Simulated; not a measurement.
Input (RPA@PBE/cc-pVTZ):

Input for the program:
```yaml
crystal:
  periodic: [false, false, false]
  atoms:
    - {symbol: O, position_ang: [0.09041697, 1.37791382, -0.18779456]}
    - {symbol: C, position_ang: [-0.00982598, -0.13004891, 0.40195624]}
    - {symbol: H, position_ang: [0.91810424, 1.83476373, 0.04877502]}
    - {symbol: H, position_ang: [-0.00181154, 0.04836753, 1.47563666]}
    - {symbol: C, position_ang: [-1.32283362, -0.63858445, -0.10532915]}
    - {symbol: C, position_ang: [1.22945583, -0.80489250, -0.09674474]}
    - {symbol: H, position_ang: [-1.33371987, -0.70917591, -1.19240562]}
    - {symbol: H, position_ang: [1.23837083, -0.87677422, -1.18375461]}
    - {symbol: H, position_ang: [-2.16546243, -0.03824823, 0.24093732]}
    - {symbol: H, position_ang: [2.14052577, -0.31882789, 0.25542016]}
    - {symbol: H, position_ang: [-1.46007508, -1.64261112, 0.30298611]}
    - {symbol: H, position_ang: [1.23250793, -1.81806075, 0.31204239]}
    - {symbol: H, position_ang: [-0.67255296, 1.93841150, 0.04342497]}
basis:
  gaussian:
    orbitals: cc-pVTZ
hamiltonian:
  xc: pbe
total_charge: 1
magnetization: {spin_polarized: false}
correlation: {method: rpa, electrons: outside_noble_gas}
```

Output:

```
Functional definition: PBE
integrals: 0.59 GiB planned
1388 factors; integrals over basis functions are off by at most 1.2e-3 eV
mean field: 1.49 GiB planned
mean field evaluation 1: about -5269.9481 eV, gradient 1.1e2 eV
mean field evaluation 2: about -5269.9317 eV, gradient 1.1e2 eV
mean field evaluation 4: about -5291.4884 eV, gradient 2.2e1 eV
mean field evaluation 8: about -5292.4153 eV, gradient 2.2e-1 eV
mean field evaluation 16: about -5292.4129 eV, gradient 7.7e-6 eV
mean field -5292.41285604 eV, -194.4925851334 hartree, gradient 8.3e-6 eV, S^2 0.000000; 0 other end points of the search recorded, 0 dependent functions left out
4 core orbitals not correlated
reference -5264.75187842 eV, -193.4760629551 hartree; 13, 13 occupied and 229, 229 virtual orbitals, 1388 factors
Total energy: -5299.58356892 eV, -194.7561039709 hartree
```

It need not be the lowest isomer of its formula.
